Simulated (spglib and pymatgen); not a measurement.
## Sr2Cu(OF)2 in I4/mmm

Space group I4/mmm (No. 139); a = 4.0060 Å, b = 4.0060 Å, c = 12.9585 Å, α = 90.00°, β = 90.00°, γ = 90.00°

| atom | site | symmetry | x | y | z |
|---|---|---|---|---|---|
| Sr | 4e | 4mm | 0.0000 | 0.0000 | 0.3655 |
| Cu | 2a | 4/mmm | 0.0000 | 0.0000 | 0.0000 |
| O | 4c | mmm. | 0.0000 | 0.5000 | 0.0000 |
| F | 4d | -4m2 | 0.0000 | 0.5000 | 0.2500 |

### Question
Describe the stacking of atomic layers parallel to (101) and the surface mesh of an ideal cut.

### Answer
Surface mesh 4.006 Å × 7.071 Å, angle 106.5°, area 27.17 Å². The stacking repeats (up to a lateral shift) every 3.827 Å. Layers (atoms within 0.1 Å grouped), per mesh:

```tsv
layer	height (Å)	atoms	gap to next (Å)
1	0.00	F	0.44
2	0.44	Sr	0.51
3	0.96	O	0.51
4	1.47	Sr	0.44
5	1.91	F	0.96
6	2.87	Cu O	0.96
```

The structure is the DFT-relaxed one (GGA, GGA+U or r2SCAN) of Materials Project entry mp-1025280. By spglib and pymatgen, symprec 0.01 Å.
